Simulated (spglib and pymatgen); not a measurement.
# Ca(NiO2)2: a form to analyse

An unreduced description of a crystal follows.

```cif
data_Ca4Ni8O16
_chemical_formula_sum 'Ca4 Ni8 O16'
_space_group_name_H-M_alt 'P 1'
_space_group_IT_number 1
_cell_length_a 11.91959
_cell_length_b 11.93190
_cell_length_c 4.95341
_cell_angle_alpha 65.472
_cell_angle_beta 90.000
_cell_angle_gamma 37.389
loop_
_space_group_symop_operation_xyz
  'x, y, z'
loop_
_atom_site_label
_atom_site_type_symbol
_atom_site_fract_x
_atom_site_fract_y
_atom_site_fract_z
_atom_site_occupancy
Ca1 Ca 0.82979 0.24850 0.44701 1
Ca2 Ca 0.32979 0.24850 0.17001 1
Ca3 Ca 0.32979 0.74850 0.33981 1
Ca4 Ca 0.82979 0.74850 0.27721 1
Ni1 Ni 0.07979 0.24850 0.30851 1
Ni2 Ni 0.82889 0.49090 0.57041 1
Ni3 Ni 0.33069 0.00610 0.04661 1
Ni4 Ni 0.32889 0.49090 0.56181 1
Ni5 Ni 0.07979 0.74850 0.80851 1
Ni6 Ni 0.57979 0.24850 0.30851 1
Ni7 Ni 0.83069 0.00610 0.05521 1
Ni8 Ni 0.57979 0.74850 0.80851 1
O1 O 0.06899 0.86300 0.02531 1
O2 O 0.85939 0.55300 0.18561 1
O3 O 0.59059 0.63400 0.25431 1
O4 O 0.30019 0.94400 0.43141 1
O5 O 0.06179 0.36450 0.86881 1
O6 O 0.09779 0.13250 0.74821 1
O7 O 0.09059 0.63400 0.59171 1
O8 O 0.35939 0.55300 0.82241 1
O9 O 0.37159 0.05230 0.67811 1
O10 O 0.59779 0.13250 0.10081 1
O11 O 0.56899 0.86300 0.36271 1
O12 O 0.56179 0.36450 0.51621 1
O13 O 0.80019 0.94400 0.79461 1
O14 O 0.78799 0.44470 0.93891 1
O15 O 0.28799 0.44470 0.28571 1
O16 O 0.87159 0.05230 0.33131 1
```

Task: Reduce this cell to its standard setting and name the space group.

Result: Monoclinic, point group 2/m, Pearson symbol mP28; the primitive cell holds 28 atoms. Sites, in one of the equivalent choices of origin:

Space group P2/c (No. 13); a = 5.8230 Å, b = 4.9534 Å, c = 11.9196 Å, α = 90.00°, β = 114.77°, γ = 90.00°

| atom | site | symmetry | x | y | z |
|---|---|---|---|---|---|
| Ca | 2f | 2 | 0.5000 | 0.1385 | 0.7500 |
| Ca | 2e | 2 | 0.0000 | 0.4687 | 0.2500 |
| Ni | 4g | 1 | 0.2576 | 0.4957 | 0.0085 |
| Ni | 2a | -1 | 0.0000 | 0.0000 | 0.0000 |
| Ni | 2d | -1 | 0.5000 | 0.0000 | 0.0000 |
| O | 4g | 1 | 0.3038 | 0.1734 | 0.0956 |
| O | 4g | 1 | 0.1955 | 0.1816 | 0.4159 |
| O | 4g | 1 | 0.1145 | 0.6687 | 0.1037 |
| O | 4g | 1 | 0.6160 | 0.6763 | 0.0980 |

Structure: Materials Project mp-1342975, relaxed with DFT. By spglib and pymatgen, symprec 0.01 Å.
